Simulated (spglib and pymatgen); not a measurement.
Total pair distribution g(r) of the ideal crystal, all pairs weighted alike, broadened by a Gaussian of σ = 0.08 Å:

```
r (Å) | g(r)
      2.8 |  0.00
      2.9 |  0.05
      3.0 | ##### 0.72
      3.1 | ####################### 3.03
      3.2 | ########################## 3.54
      3.3 | ######## 1.10
      3.4 | ## 0.24
      3.5 | ###### 0.86
      3.6 | ####### 0.99
      3.7 | ##### 0.67
      3.8 | ################## 2.40
      3.9 | ############################## 4.04
      4.0 | ######################## 3.23
      4.1 | ############# 1.80
      4.2 | ############# 1.75
      4.3 | ########### 1.51
      4.4 | #### 0.57
      4.5 |  0.06
      4.6 |  0.01
      4.7 | # 0.12
      4.8 | ## 0.30
      4.9 | # 0.16
      5.0 |  0.02
      5.1 |  0.00
      5.2 |  0.06
      5.3 | ## 0.29
      5.4 | ##### 0.71
      5.5 | ########## 1.37
      5.6 | ############# 1.71
      5.7 | ########## 1.36
      5.8 | ####### 0.92
      5.9 | ######### 1.19
      6.0 | ######## 1.14
```

Question: Which structure gives this pair distribution?
A) HgSe, F-43m (No. 216), a = b = c = 6.1927 Å, α = β = γ = 90.00°
B) Ca3Hg, Pnma (No. 62), a = 7.9706 Å, b = 10.2918 Å, c = 6.9483 Å, α = β = γ = 90.00°
C) CaHg, Pm-3m (No. 221), a = b = c = 3.7546 Å, α = β = γ = 90.00°
D) HgTe, P3₁21 (No. 152), a = b = 4.6554 Å, c = 10.4232 Å, α = β = 90.00°, γ = 120.00°

Answer: B, Ca3Hg, Pnma (No. 62), a = 7.9706 Å, b = 10.2918 Å, c = 6.9483 Å, α = β = γ = 90.00°

Other candidates: CaHg, DFT-relaxed, Materials Project mp-11286; HgSe, DFT-relaxed, Materials Project mp-820; HgTe, DFT-relaxed, Materials Project mp-358.

Coordinates from mp-1105761 of the Materials Project (computed, not measured). By spglib and pymatgen, symprec 0.01 Å.
